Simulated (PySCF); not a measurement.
Vertical excitations of a molecule C₄H₅ClSi from PySCF with TDDFT-PBE0/def2-SVPD, as energy in eV (oscillator strength): 4.99 (0.000), 5.13 (0.000), 5.19 (0.268), 6.53 (0.050), 6.69 (0.732), 6.73 (0.004), 6.79 (0.004), 6.94 (0.001), 7.08 (0.022), 7.22 (0.003). Lowest triplet (TDA): 3.18 eV. The structure is a stationary point at B3LYP-D3(BJ)/def2-SVP. Other conformers were not sampled.

Task: Identify the compound among the candidates.
(A) C#C/C([SiH3])=C\Cl
(B) C=CC#C[SiH2]Cl
(C) C#C[SiH2]/C=C/Cl
(D) C#C[SiH2]C(=C)Cl

Result: B, C=CC#C[SiH2]Cl
